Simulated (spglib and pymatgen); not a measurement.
Hf$_{2}$(NiAs)$_{3}$ in Pnma

Space group Pnma (No. 62); a = 12.616 Å, b = 3.710 Å, c = 10.301 Å, α = β = γ = 90.00°

```
atom  site  symmetry       x       y       z
----  ----  --------  ------  ------  ------
Hf      4c       .m.  0.4948  0.2500  0.3304
Hf      4c       .m.  0.2110  0.2500  0.4287
Ni      4c       .m.  0.0150  0.7500  0.4035
Ni      4c       .m.  0.2158  0.2500  0.1381
Ni      4c       .m.  0.1656  0.2500  0.7235
As      4c       .m.  0.3967  0.2500  0.1000
As      4c       .m.  0.1438  0.7500  0.2411
As      4c       .m.  0.1244  0.2500  0.9462
```

Q: What layers does a cut along (010) meet, and what is the surface unit cell?

A: Surface mesh 10.301 Å × 12.616 Å, angle 90.0°, area 129.96 Å². The stacking repeats (up to a lateral shift) every 3.710 Å. Layers (atoms within 0.1 Å grouped), per mesh:

| layer | height (Å) | atoms | gap to next (Å) |
|---|---|---|---|
| 1 | 0.00 | As6 Hf4 Ni6 | 1.85 |
| 2 | 1.85 | As6 Hf4 Ni6 | 1.85 |

Coordinates from mp-1203331 of the Materials Project (computed, not measured). Worked out with spglib and pymatgen to 0.01 Å.
